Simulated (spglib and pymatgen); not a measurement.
Space group Cmcm (No. 63); a = 4.7486 Å, b = 17.0752 Å, c = 4.5964 Å, α = 90.00°, β = 90.00°, γ = 90.00°

```json
[
 {"atom": "Yb", "site": "4c", "symmetry": "m2m", "x": "0.0000", "y": "0.5982", "z": "0.2500"},
 {"atom": "Bi", "site": "4c", "symmetry": "m2m", "x": "0.0000", "y": "0.0656", "z": "0.7500"},
 {"atom": "Bi", "site": "4c", "symmetry": "m2m", "x": "0.0000", "y": "0.2410", "z": "0.2500"}
]
```

Expand the sites to the full conventional cell.

12 atoms, in fractional coordinates:

```json
[
 {"atom": "Yb", "x": "0.0000", "y": "0.4018", "z": "0.7500"},
 {"atom": "Yb", "x": "0.0000", "y": "0.5982", "z": "0.2500"},
 {"atom": "Yb", "x": "0.5000", "y": "0.0982", "z": "0.2500"},
 {"atom": "Yb", "x": "0.5000", "y": "0.9018", "z": "0.7500"},
 {"atom": "Bi", "x": "0.0000", "y": "0.0656", "z": "0.7500"},
 {"atom": "Bi", "x": "0.0000", "y": "0.9344", "z": "0.2500"},
 {"atom": "Bi", "x": "0.5000", "y": "0.4344", "z": "0.2500"},
 {"atom": "Bi", "x": "0.5000", "y": "0.5656", "z": "0.7500"},
 {"atom": "Bi", "x": "0.0000", "y": "0.2410", "z": "0.2500"},
 {"atom": "Bi", "x": "0.0000", "y": "0.7590", "z": "0.7500"},
 {"atom": "Bi", "x": "0.5000", "y": "0.2590", "z": "0.7500"},
 {"atom": "Bi", "x": "0.5000", "y": "0.7410", "z": "0.2500"}
]
```

Structure: Materials Project mp-1024947, relaxed with DFT. (spglib and pymatgen; tolerance 0.01 Å.)
